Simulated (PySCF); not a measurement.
Gas-phase reaction: 3 Si2H6 + 2 C3H6 (propylene) ⇌ 6 CH3SiH2

Computed with PySCF and rigid-rotor harmonic-oscillator thermochemistry at 1 bar. † marks an energy on the PBE0/def2-TZVP geometry and frequencies; other levels use their own. CCSD(T) freezes the core. 6-31G* has spherical d functions here. Open shells (unrestricted): CH3SiH2 (multiplicity 2); the rest are closed-shell singlets. B3LYP is the form with VWN-RPA correlation. CH3SiH2: computed as isolated molecules; such fragments, hydroxides, amides, oligomers or adducts are transient or little studied in the gas. CCSD(T) isn't extrapolated to the basis-set limit; its ΔH°(298 K) is 584.5 kJ in def2-SVP and 580.8 kJ in def2-TZVPP. The harmonic model lacks anharmonicity and excited electronic states, which grow with temperature; levels with a mode under 35 cm⁻¹ are left out. Internal rotation in Si2H6, C3H6 (propylene), CH3SiH2 is treated as a harmonic vibration of one conformer, which makes the entropy rough.

ΔH° and ΔS° at 298 K: B3LYP/def2-TZVP† 560 kJ, 257 J/K; CCSD(T)/def2-SVP† 585 kJ, 257 J/K; HF/6-31G* 395 kJ, 261 J/K.

Task: With the heat capacities included, give log10 K (1 bar) at 600, 1000, 1200, 1600, 2000 K from B3LYP/def2-TZVP†, CCSD(T)/def2-SVP†, HF/6-31G*.

Result: 
```json
[
 {"T (K)": "600", "B3LYP/def2-TZVP†": "-35.3", "CCSD(T)/def2-SVP†": "-37.5", "HF/6-31G*": "-20.7"},
 {"T (K)": "1000", "B3LYP/def2-TZVP†": "-16.0", "CCSD(T)/def2-SVP†": "-17.2", "HF/6-31G*": "-7.0"},
 {"T (K)": "1200", "B3LYP/def2-TZVP†": "-11.2", "CCSD(T)/def2-SVP†": "-12.2", "HF/6-31G*": "-3.7"},
 {"T (K)": "1600", "B3LYP/def2-TZVP†": "-5.2", "CCSD(T)/def2-SVP†": "-6.0", "HF/6-31G*": "0.5"},
 {"T (K)": "2000", "B3LYP/def2-TZVP†": "-1.8", "CCSD(T)/def2-SVP†": "-2.4", "HF/6-31G*": "2.9"}
]
```
